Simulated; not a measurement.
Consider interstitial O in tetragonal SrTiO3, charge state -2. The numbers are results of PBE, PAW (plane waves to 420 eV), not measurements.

Settings of the input:

Input for a build of the program from before 0.2:
```yaml
basis:
  ecutwfc: 420
  ecutrho_ratio: 4
  xc_grid: 2
kpoints:
  mp_grid: { grid: [1, 1, 1], shift: [0.25, 0.25, 0.25] }
hamiltonian:
  xc: pbe
  dispersion: none
  pseudopotentials: { kind: paw }
total_charge: -2
scf:
  occupations: { method: fermi_dirac, width: 0.01 }
  n_bands: 348
  lower_state_search: "off"
neb:
  images: 5
  f_tol: 0.05
  max_iterations: 50
  parallel_images: "off"
```

End of the output, shortened:

```
SCF 301 converged in 12 iterations: F = -124612.060289 eV  dr2 = 1.06e-8
SCF 302 converged in 10 iterations: F = -124612.273519 eV  dr2 = 8.53e-8
NEB iter  48: max|band force component| = 1.845e0 eV/Å  barrier→ = 1.7039 eV  barrier← = 1.7474 eV  CI = image 2  Δτ_max = 0.2000 Å  (55 SCF iters)
SCF 303 converged in 10 iterations: F = -124613.382512 eV  dr2 = 4.27e-8
SCF 304 converged in 11 iterations: F = -124611.658600 eV  dr2 = 9.40e-8
SCF 305 converged in 12 iterations: F = -124613.100833 eV  dr2 = 1.79e-8
SCF 306 converged in 11 iterations: F = -124612.073808 eV  dr2 = 6.88e-8
SCF 307 converged in 11 iterations: F = -124612.071010 eV  dr2 = 2.91e-8
NEB iter  49: max|band force component| = 1.261e0 eV/Å  barrier→ = 1.7407 eV  barrier← = 1.7842 eV  CI = image 2  Δτ_max = 0.1992 Å  (55 SCF iters)
SCF 308 converged in 10 iterations: F = -124613.358755 eV  dr2 = 6.00e-8
SCF 309 converged in 12 iterations: F = -124612.155993 eV  dr2 = 1.00e-8
SCF 310 converged in 10 iterations: F = -124613.187275 eV  dr2 = 5.14e-8
SCF 311 converged in 11 iterations: F = -124612.221261 eV  dr2 = 3.59e-8
SCF 312 converged in 11 iterations: F = -124612.074343 eV  dr2 = 1.73e-8
NEB iter  50: max|band force component| = 9.315e-1 eV/Å  barrier→ = 1.3250 eV  barrier← = 1.3685 eV  CI = image 5  Δτ_max = 0.1031 Å  (54 SCF iters)
Free energy (F): -124612.074343 eV
Harris-Foulkes:  -124612.074343 eV  (|F-HF|=9.49e-9)
Internal energy: -124612.074343 eV  (E = F + TS)
E sigma→0 (E₀):  -124612.074343 eV
Fermi energy:    11.315699 eV
  max |Σ_I F_I| component: 1.61e-5 eV/Å
  band table: 348 bands, the self-consistency loop's own, not solved further and not probed for missing levels
```

Problem. The run ended here. Did the program accept it as a result?

Solution. No. It said: NEB band did not converge after 50 iterations, 1 of which met `neb.f_tol` and sent the band, or an image, back on the path (`neb.climbing`): max|band force component| = 9.31e-1 eV/Å (threshold 5.0e-2); raise `neb.max_iterations` in a new run, which can start from the last band evaluated (`neb.initial_path`, with `crystal.atoms` and `neb.final_atoms` set to its first and last images), add images, or start from endpoints closer to local minima.
